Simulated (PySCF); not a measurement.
HMoO, SMILES [OH][Mo] (connectivity only; charge and spin as stated), neutral, multiplicity 6.

Geometry optimised at PBE-D3(BJ)/def2-TZVPD. The spin state was assumed, not searched. The def2 effective core potentials stand for the cores of Mo; spin–orbit coupling is left out.

Calculation: ωB97X/def2-TZVPD in PySCF.

Computed frontier levels, dipole moment and polarisability:
The α spin, highest occupied and lowest empty level comes out as -7.27 and 0.34 eV. The β spin, highest occupied and lowest empty level is -10.93 and 1.27 eV. The dipole moment comes out as 2.57 D, the quadrupole, principal values (traceless, Buckingham form, about the centre of nuclear charge) is -4.47, -1.67, 6.14 D·Å and the mean static polarisability comes out as 67.6 bohr³ (10.01 Å³). The polarisability, principal values is 66.8, 67.0, 68.8 bohr³ and the ⟨S²⟩ is 8.757 (pure state 8.75).
